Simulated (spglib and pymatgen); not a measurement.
Space group Pm-3m (No. 221); a = 3.2184 Å, b = 3.2184 Å, c = 3.2184 Å, α = 90.00°, β = 90.00°, γ = 90.00°

```
atom  site  symmetry       x       y       z
----  ----  --------  ------  ------  ------
Sc      1b      m-3m  0.5000  0.5000  0.5000
Ir      1a      m-3m  0.0000  0.0000  0.0000
```

In a 2×2×2 supercell of the conventional cell, repeated periodically, the Sc atom at (0.5000, 0.5000, 0.5000) of the first cell is replaced by Y; no atom relaxes.

Question: Which space group has the crystal after this change?

Answer: Cubic, point group m-3m (order 48, from 48), Pearson symbol cP16. Sites in one of the equivalent settings:

Space group Pm-3m (No. 221); a = 6.4368 Å, b = 6.4368 Å, c = 6.4368 Å, α = 90.00°, β = 90.00°, γ = 90.00°

```tsv
atom	site	symmetry	x	y	z
Y	1a	m-3m	0.0000	0.0000	0.0000
Sc	3d	4/mm.m	0.0000	0.0000	0.5000
Sc	3c	4/mm.m	0.0000	0.5000	0.5000
Sc	1b	m-3m	0.5000	0.5000	0.5000
Ir	8g	.3m	0.2500	0.2500	0.2500
```

The structure is the DFT-relaxed one (GGA, GGA+U or r2SCAN) of Materials Project entry mp-1129. Worked out with spglib and pymatgen to 0.01 Å.
